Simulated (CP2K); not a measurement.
## A series of runs on AuBr (P1, 2 atoms in the cell)

```
AuBr
1.0
    4.06377     0.00000     0.00000
    2.15704     3.44404     0.00000
    2.15704     1.19421     3.23037
Au Br
1 1
Cartesian
  6.44621   3.51205   2.44722
  1.93164   1.12620   0.78316
```

Base run A: PBE, GPW, DZVP-MOLOPT-SR-GTH basis, GTH-PBE potentials (GTH_POTENTIALS) (CP2K), self-consistent single point.

Its settings: CUTOFF = 500 Ry; REL_CUTOFF = 50 Ry; SMEAR/METHOD = GAUSSIAN; SIGMA = 0.272 eV; KPOINTS/SCHEME = MONKHORST-PACK 7 7 7; XC_FUNCTIONAL = PBE; Au/BASIS_SET = DZVP-MOLOPT-SR-GTH; Au/POTENTIAL = GTH-PBE-q11; Br/BASIS_SET = DZVP-MOLOPT-SR-GTH; Br/POTENTIAL = GTH-PBE-q7; METHOD = GPW; EPS_DEFAULT = 1e-11; NGRIDS = 5; SCF_GUESS = ATOMIC; EPS_SCF = 1e-06; MAX_SCF = 100; ADDED_MOS = 4; MIXING/METHOD = BROYDEN_MIXING; MIXING/ALPHA = 0.2; MIXING/NBUFFER = 10.

The starting cell was generated: these elements placed on a structure prototype, without a prior relaxation; it need not be a known phase or ordering of this composition. Its atoms were displaced at random from the sites of space group no. 160. Values carry the incompleteness of an atom-centred basis. In the base run, with a pressure of about 9 GPa the cell is away from its equilibrium volume at this level. The run gives no clean gap (levels at the Fermi energy touch, overlap or are partly filled at this smearing), which alone does not show that the compound is a metal.

ΔF is the free energy per atom less that of run A. 

| run | change | ΔF (meV/atom) | pressure (GPa) | largest force (eV/Å) |
|---|---|---|---|---|
| A | base | 0.00 | 9.20 | 0.938 |
| B | XC_SMOOTH_RHO: default → NN10; XC_DERIV: default → SPLINE2_SMOOTH | 222.9 | 8.02 | 0.938 |
| C | XC_SMOOTH_RHO: default → NN50; XC_DERIV: default → NN50_SMOOTH | 70.8 | 8.86 | 0.936 |
| D | XC_SMOOTH_RHO: default → NONE; XC_DERIV: default → SPLINE3 | 0.23 | 9.19 | 0.938 |
| E | XC_SMOOTH_RHO: default → NN10; XC_DERIV: default → NN10_SMOOTH | 219.0 | 8.03 | 0.938 |
| F | USE_FINER_GRID: default → T | 0.00 | 9.20 | 0.938 |

Run B against A: The free energy goes up by 223 meV/atom, the pressure goes from 9.20 to 8.02 GPa and the largest force stays at 0.938 eV/Å.

Run E against A: The free energy goes up by 219 meV/atom, the pressure goes from 9.20 to 8.03 GPa and the largest force stays at 0.938 eV/Å.
